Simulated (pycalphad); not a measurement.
Source of the numbers: pycalphad with the COST 507 light-alloy database (1999); pressure 1 atm. These are 1990s assessments: newer ones move some temperatures and phases. Phase fractions are per mole of atoms. Diffusion is slow at the low end, where real alloys seldom reach equilibrium.

Question: Give the equilibrium state of Al-3.02Mg-0.68Li (at.%) at 380 K.

Answer: FCC_A1, fraction 0.960, with 1.5 Mg, 0.71 Li at.%; ALMG_BETA, fraction 0.040, with 38.9 Mg, no Li at.%.

Question: Give the equilibrium state of Al-3.02Mg-0.68Li (at.%) at 900 K.

Answer: 
```
T = 900.00 K, P = 101325 Pa, N = 1 mol of atoms
G = -37249 J/mol, H = 18506 J/mol, S = 61.95 J/(mol K)  (SER reference)
chemical potentials (J/mol): Al -36083, Mg -62728, Li -89160
phase             fraction      x(Al)      x(Mg)      x(Li)
FCC_A1              0.8520     0.9704     0.0229     0.0068
LIQUID              0.1480     0.9207     0.0725     0.0068
```

Database names, with the compositions (at.%) that they take in these runs: ALMG_BETA: Al 61 Mg 39. FCC_A1 is fcc. An entry "none" or "no" means that the model of the phase leaves that element out.
